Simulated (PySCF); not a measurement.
Gas-phase reaction: WOCl₄ + 2 Cl ⇌ WCl₆ + O

Computed with PySCF and rigid-rotor harmonic-oscillator thermochemistry at 1 bar. † marks an energy on the PBE0/def2-TZVP geometry and frequencies. Open shells (unrestricted): Cl (multiplicity 2), O (multiplicity 3); the rest are closed-shell singlets. Spin-orbit splitting is ignored; it lowers the true energy and changes the entropy of Cl, O. B3LYP is the form with VWN-RPA correlation. W: scalar-relativistic def2 core potential, no spin-orbit coupling.

PBE0/def2-SVP† gives ΔH°(298 K) = 92 kJ.

Problem. What do B3LYP/def2-TZVP†, BLYP/def2-TZVP†, r2SCAN/def2-TZVP† give?

Solution. B3LYP/def2-TZVP†: 131 kJ; BLYP/def2-TZVP†: 142 kJ; r2SCAN/def2-TZVP†: 82 kJ. For scale, ΔH°(298 K) is 92 kJ at this level, 111 kJ at ωB97M-V/def2-TZVP†, and runs from 70 to 236 kJ over the 17 levels computed.
